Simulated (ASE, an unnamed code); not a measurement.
Li (bcc), cell Li54, with the crystal as the starting point [in the CHGNet run: it stayed crystalline; mean temperature 414 K (target 420 K); density 0.54 g/cm³], 420 K. 6 frames were taken from MD with ASE with the machine-learned potential CHGNet 0.3.0 and computed both with PBE (unnamed code) and with the machine-learned potential CHGNet 0.3.0.

```
Property                                          Result
-----------------  -------------------------------------
plane-wave cutoff                                 420 eV
k-points                      one point, (1/4, 1/4, 1/4)
Fermi-Dirac width                               0.086 eV
spin               not polarised; no spin-orbit coupling
```

The cell was prepared with CHGNet: settle: 800 steps of 1.5 fs, 420 K, Langevin with a Berendsen-type barostat every 10 steps; hold: 300 steps, 420 K, NVT (Langevin) at the mean cell. The single k-point off the zone centre breaks the cell's symmetry and adds a spurious shear stress. A crystal that survives a few picoseconds in a small periodic cell needn't be the stable phase at this temperature. Nuclei are classical, so zero-point motion is missing. On the run's last frame a denser k-mesh moved the forces by 0.016 eV/Å rms, the static pressure by -0.02 GPa and the free energy by -10 meV/atom, which is about how far such values are converged.

How well does the machine-learned potential reproduce the DFT forces, energies and pressure here?


- rms force component in DFT = 0.25 eV/Å
- rms force difference, CHGNet less DFT = 0.056 eV/Å
- relative force difference = 22 %
- slope of CHGNet against DFT forces = 0.81
- rms difference of relative energies = 1.3 meV/atom
- spread of DFT energies over the frames = 5.6 meV/atom
- static pressure, CHGNet less DFT = -0.39 GPa
Forces are off by 22 % of their rms size. The potential was trained on another code's PBE and PBE+U relaxation paths of database crystals (MPtrj), so part of the difference is that of settings: a denser k-mesh moves the DFT forces of one frame by 0.016 eV/Å rms and its pressure by -0.02 GPa.
